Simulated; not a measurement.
Run on TiB2 (P6mm, 3 atoms in the cell): relaxation of the atoms.

Method: PBE (plane waves, PAW).

The change in words: one atom moved by 0.15 angstrom; relax: default → atoms; relax.f_tol: default → 0.02 eV/Å. Reference geometry:
```
CELL_PARAMETERS angstrom
      1.50743    -2.61094     0.00000
      1.50743     2.61094     0.00000
      0.00000     0.00000     3.21385
ATOMIC_POSITIONS crystal
  Ti 0.00000 0.00000 0.00000
  B  0.33333 0.66667 0.50000
  B  0.66667 0.33333 0.50000
```

Reference input (self-consistent single point, DFT, PBE, plane waves, default PAW files): basis.ecutwfc = 30.9 Ry; kpoints.mp_grid.grid = 13 13 10; hamiltonian.xc = pbe; hamiltonian.pseudopotentials = {kind: paw} (the program's default PAW files); scf.occupations.method = fermi_dirac; scf.occupations.width = 0.0073 Ry. This run's input differs from it in these lines:

```diff
@@ -6,3 +6,3 @@
   atoms:
-    - { symbol: Ti, position: [0.000000, 0.000000, 0.000000] }
+    - { symbol: Ti, position: [0.000000, 0.000000, 0.046673] }
     - { symbol: B, position: [0.333333, 0.666667, 0.500000] }
@@ -18,2 +18,4 @@
   occupations: { method: fermi_dirac, width: 0.0073 Ry }
+relax:
+  f_tol: 0.02
 output:
```

The program printed (abridged):

```
   [... SCF lines of the steps left out ...]
relax step   1: F+E_penalty+E_count = -2814.52347849 eV  Δ(F+E_penalty+E_count) = +0.000e0 eV  max|allowed force component| = 2.321e0 eV/Å  Δτ_max = 0.0000 Å  (6 SCF iters, dr2 threshold 1.00e-5 eV, accepted)
relax step   2: F+E_penalty+E_count = -2814.66475607 eV  Δ(F+E_penalty+E_count) = -1.413e-1 eV  max|allowed force component| = 9.645e-1 eV/Å  Δτ_max = 0.0575 Å  (6 SCF iters, dr2 threshold 1.00e-4 eV, accepted)
relax step   3: F+E_penalty+E_count = -2814.69536986 eV  Δ(F+E_penalty+E_count) = -3.061e-2 eV  max|allowed force component| = 4.295e-3 eV/Å  Δτ_max = 0.0423 Å  (6 SCF iters, dr2 threshold 5.81e-5 eV, accepted)
relax step   4: F+E_penalty+E_count = -2814.69536986 eV  Δ(F+E_penalty+E_count) = -3.729e-11 eV  max|allowed force component| = 4.297e-3 eV/Å  Δτ_max = 0.0000 Å  (6 SCF iters, accepted)
the relaxation is at rest under the 12 symmetry operations that the run kept from its start: a minimum is not shown …
Stability not checked: this state was not tested for a lower state beside it, because too few of the mixer's solves of this state at the end of the SCF gave a …
Free energy (F): -2814.695370 eV
Internal energy: -2814.683237 eV  (E = F + TS)
E sigma→0 (E₀):  -2814.689304 eV
Entropy (-TS):   -0.012133 eV (-4.044 meV/atom)
Fermi energy:    15.420442 eV
--- Forces (eV/Å), atoms counted from 1 ---
  atom   1  Ti     0.00000000     0.00000000    -0.00429739
   [... lines left out ...]
  F+E_penalty+E_count = -2814.69536986 eV   max|allowed force component| = 4.297e-3 eV/Å
  atoms:
    - { symbol: Ti, position: [4.097996788206834e-35, -4.097996788206834e-35, 0.015616893771412479] }
    - { symbol: B, position: [0.33333333333333337, 0.6666666666666666, 0.5155280531142937] }
    - { symbol: B, position: [0.6666666666666666, 0.33333333333333337, 0.5155280531142937] }
```

The run converged.  The full log also holds: “iter 4 did not close the SCF: its close was put off for the readings that it lacked (scf_convergence_deferred on its scf_iter line)”. The full log also holds: “iter 2 did not close the SCF: its close was put off for the readings that it lacked (scf_convergence_deferred on its scf_iter line)”.

Summary of the result:
```
Quantity                                                Result
-----------------------------------------------  -------------
Free energy E − TS (on the zero of these files)  -2814.6954 eV
Fermi level (on the code's own zero)                  15.42 eV
Pressure                                              3.96 GPa
Largest force (vector length)                       0.004 eV/Å
Relaxation steps                                             4
```

The starting cell has typed, rounded lattice constants, without a prior relaxation at this level. Its lattice was rescaled by up to half a per cent. For this run, on top of that: one atom moved by 0.15 angstrom. Spin polarisation is off. The relaxation keeps the symmetry of its start, so its end need not be a minimum. The program's pressure includes its estimate of the finite-basis (Pulay) stress.

Keys are those of the program.
